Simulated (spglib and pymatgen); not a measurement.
# Eu3Ti2O7: one structure

This cell was written in a non-standard basis with a shifted origin.

```
CELL_PARAMETERS angstrom
     -1.67689    -2.70266    -2.30186
      3.53065    -1.00377    -1.39351
      7.09171    -7.03567     6.44283
ATOMIC_POSITIONS crystal
  Eu 0.35475 0.31610 0.11639
  Eu 0.17045 0.86900 0.74779
  Eu 0.98615 0.42190 0.37919
  O  0.67045 0.36900 0.74779
  O  0.86767 0.77734 0.14223
  O  0.76694 0.57953 0.94077
  O  0.57396 0.15847 0.55481
  O  0.07396 0.65847 0.55481
  O  0.47323 0.96066 0.35335
  O  0.26694 0.07953 0.94077
  Ti 0.76831 0.07542 0.94351
  Ti 0.57259 0.66258 0.55207
```

Reduce this cell to its standard setting and name the space group.

Tetragonal, point group 4/mmm, Pearson symbol tI24; the primitive cell holds 12 atoms. Sites, in one of the equivalent choices of origin:

Space group I4/mmm (No. 139); a = 3.9262 Å, b = 3.9262 Å, c = 20.2747 Å, α = 90.00°, β = 90.00°, γ = 90.00°

```csv
atom,site,symmetry,x,y,z
Eu,4e,4mm,0.0000,0.0000,0.3157
Eu,2b,4/mmm,0.0000,0.0000,0.5000
Ti,4e,4mm,0.0000,0.0000,0.0979
O,8g,2mm.,0.0000,0.5000,0.0965
O,4e,4mm,0.0000,0.0000,0.1972
O,2a,4/mmm,0.0000,0.0000,0.0000
```

Coordinates from mp-1212973 of the Materials Project (computed, not measured). (spglib and pymatgen; tolerance 0.01 Å.)
